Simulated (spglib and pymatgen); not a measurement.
```
K3Ca(PO4)2
1.0
    5.05351    -2.88228     0.00000
    5.05351     2.88228     0.00000
   -0.49324     0.00000     7.52337
K Ca P O
3 1 2 8
Cartesian
  0.00000   0.00000   0.00000
  6.40512   0.00000   5.26771
  3.20865   0.00000   2.25566
 -0.24662   0.00000   3.76168
  6.53251   0.00000   1.88009
  3.08126   0.00000   5.64328
  6.42794   0.00000   0.32712
  3.18583   0.00000   7.19625
  8.05416   0.00000   2.21864
  1.55961   0.00000   5.30473
  5.86064  -1.26970   2.46518
  3.75313   1.26970   5.05819
  3.75313  -1.26970   5.05819
  5.86064   1.26970   2.46518
```

### Question
Give the reciprocal lattice vectors (with 2π) and the volume of the Brillouin zone.

### Answer
rows in 1/Å:
```
 0.6217  -1.0900   0.0408
 0.6217   1.0900   0.0408
 0.0000   0.0000   0.8352
```

Zone volume 1.132 Å⁻³.

### Question
Reduce the Γ-centred 8×8×6 Monkhorst–Pack mesh by symmetry and time reversal: how many points are left?

### Answer
114 of 384.

The structure is the DFT-relaxed one (GGA, GGA+U or r2SCAN) of Materials Project entry mp-1104232. Analysis: spglib and pymatgen, 0.01 Å.
